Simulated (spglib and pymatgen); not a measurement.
Space group Pnma (No. 62); a = 7.4868 Å, b = 4.6650 Å, c = 8.0304 Å, α = β = γ = 90.00°

| atom | site | symmetry | x | y | z |
|---|---|---|---|---|---|
| Ce | 4c | .m. | 0.0136 | 0.2500 | 0.3028 |
| Sn | 4c | .m. | 0.1758 | 0.2500 | 0.9159 |
| Pt | 4c | .m. | 0.2144 | 0.7500 | 0.0887 |

**Question.** Do the factor-group analysis of the Γ-point phonons.

**Answer.** Point group mmm, 12 atoms in the primitive cell, 36 modes. Γ = 6Ag + 3B1g + 6B2g + 3B3g + 3Au + 6B1u + 3B2u + 6B3u. Acoustic: B1u + B2u + B3u. IR active: 5B1u + 2B2u + 5B3u. Raman active: 6Ag + 3B1g + 6B2g + 3B3g. Silent: 3Au. (Labels as in phonopy's character tables, standard setting.)

The structure is the DFT-relaxed one (GGA, GGA+U or r2SCAN) of Materials Project entry mp-20834. (spglib and pymatgen; tolerance 0.01 Å.)
